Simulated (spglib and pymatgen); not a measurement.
Space group P2₁/c (No. 14); a = 5.512 Å, b = 9.084 Å, c = 10.022 Å, α = γ = 90.00°, β = 105.89°

| atom | site | symmetry | x | y | z |
|---|---|---|---|---|---|
| Ca | 4e | 1 | 0.7514 | 0.1895 | 0.0030 |
| Sc | 4e | 1 | 0.2606 | 0.4025 | 0.0023 |
| Al | 4e | 1 | 0.4448 | 0.0901 | 0.2115 |
| Si | 4e | 1 | 0.0594 | 0.4072 | 0.2929 |
| O | 4e | 1 | 0.1336 | 0.0157 | 0.1492 |
| O | 4e | 1 | 0.3480 | 0.4745 | 0.3549 |
| O | 4e | 1 | 0.4678 | 0.2557 | 0.1292 |
| O | 4e | 1 | 0.5351 | 0.0910 | 0.3938 |
| O | 4e | 1 | 0.0168 | 0.9083 | 0.3786 |
| O | 4e | 1 | 0.0362 | 0.2479 | 0.3633 |

Generate every atomic position in the conventional cell.

40 atoms, in fractional coordinates:

```csv
atom,x,y,z
Ca,0.2486,0.6895,0.4970
Ca,0.2486,0.8105,0.9970
Ca,0.7514,0.1895,0.0030
Ca,0.7514,0.3105,0.5030
Sc,0.2606,0.0975,0.5023
Sc,0.2606,0.4025,0.0023
Sc,0.7394,0.5975,0.9977
Sc,0.7394,0.9025,0.4977
Al,0.4448,0.0901,0.2115
Al,0.4448,0.4099,0.7115
Al,0.5552,0.5901,0.2885
Al,0.5552,0.9099,0.7885
Si,0.0594,0.0928,0.7929
Si,0.0594,0.4072,0.2929
Si,0.9406,0.5928,0.7071
Si,0.9406,0.9072,0.2071
O,0.1336,0.0157,0.1492
O,0.1336,0.4843,0.6492
O,0.8664,0.5157,0.3508
O,0.8664,0.9843,0.8508
O,0.3480,0.0255,0.8549
O,0.3480,0.4745,0.3549
O,0.6520,0.5255,0.6451
O,0.6520,0.9745,0.1451
O,0.4678,0.2443,0.6292
O,0.4678,0.2557,0.1292
O,0.5322,0.7443,0.8708
O,0.5322,0.7557,0.3708
O,0.4649,0.5910,0.1062
O,0.4649,0.9090,0.6062
O,0.5351,0.0910,0.3938
O,0.5351,0.4090,0.8938
O,0.0168,0.5917,0.8786
O,0.0168,0.9083,0.3786
O,0.9832,0.0917,0.6214
O,0.9832,0.4083,0.1214
O,0.0362,0.2479,0.3633
O,0.0362,0.2521,0.8633
O,0.9638,0.7479,0.1367
O,0.9638,0.7521,0.6367
```

The structure is the DFT-relaxed one (GGA, GGA+U or r2SCAN) of Materials Project entry mp-39167. (spglib and pymatgen; tolerance 0.01 Å.)
